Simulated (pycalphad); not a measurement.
Source of the numbers: pycalphad with the COST 507 light-alloy database (1999); pressure 1 atm. The database dates from 1999; later assessments differ in places, in temperatures and in the compounds included. Phase fractions are per mole of atoms.

Q: Give the equilibrium state of Zn-1Sn-74.6Al (at.%) at 390 K.

A: 
```
T = 390.00 K, P = 101325 Pa, N = 1 mol of atoms
G = -12769 J/mol, H = 2562 J/mol, S = 39.31 J/(mol K)  (SER reference)
chemical potentials (J/mol): Zn -16572, Sn -20331, Al -11424
phase             fraction      x(Zn)      x(Sn)      x(Al)
FCC_A1              0.7629     0.0227   1.38e-06     0.9773
HCP_ZN              0.2270     0.9983    6.6e-05     0.0016
BCT_A5              0.0100     0.0036     0.9946     0.0018
```

Q: Give the equilibrium state of Zn-1Sn-74.6Al (at.%) at 670 K.

A: fcc, fraction 0.932, with 0.02 Sn, 78.4 Al at.%; liquid, fraction 0.068, with 14.4 Sn, 23.3 Al at.%.

FCC_A1 is fcc; HCP_ZN is hcp (Zn); BCT_A5 is bct (Sn).
